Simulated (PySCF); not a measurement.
Gas-phase reaction: 2 NH2 + C2H6 → 2 CH3NH2

Method: PySCF energies (xtb for GFN2) plus ideal-gas RRHO corrections (1 bar). † marks an energy on the PBE0/def2-TZVP geometry and frequencies; other levels use their own. CCSD(T) freezes the core. 6-31G* has spherical d functions here. Open shells (unrestricted): NH2 (multiplicity 2); the rest are closed-shell singlets. GFN2 has no spin-polarisation term. B3LYP is the form with VWN-RPA correlation. CCSD(T) isn't extrapolated to the basis-set limit; its ΔH°(298 K) is -310.3 kJ in def2-SVP and -314.8 kJ in def2-TZVPP. The harmonic model lacks anharmonicity and excited electronic states, which grow with temperature; levels with a mode under 35 cm⁻¹ are left out. Internal rotation in C2H6, CH3NH2 is treated as a harmonic vibration of one conformer, which makes the entropy rough.

ΔH° and ΔS° at 298 K: B3LYP/6-31G* -314 kJ, -138 J/K; BLYP/def2-TZVP† -306 kJ, -136 J/K; CCSD(T)/def2-SVP† -310 kJ, -136 J/K; GFN2-xTB -550 kJ, -137 J/K; HF/6-31G* -164 kJ, -137 J/K.

**Question.** With the heat capacities included, give log10 K (1 bar) at 1000, 1200, 1600, 1800, 2500 K from B3LYP/6-31G*, BLYP/def2-TZVP†, CCSD(T)/def2-SVP†, GFN2-xTB, HF/6-31G*.

**Answer.** 
```tsv
T (K)	B3LYP/6-31G*	BLYP/def2-TZVP†	CCSD(T)/def2-SVP†	GFN2-xTB	HF/6-31G*
1000	8.9	8.6	8.8	21.3	1.0
1200	6.2	5.9	6.1	16.5	-0.4
1600	2.8	2.6	2.7	10.5	-2.2
1800	1.6	1.5	1.6	8.5	-2.8
2500	-0.8	-0.9	-0.8	4.1	-4.1
```
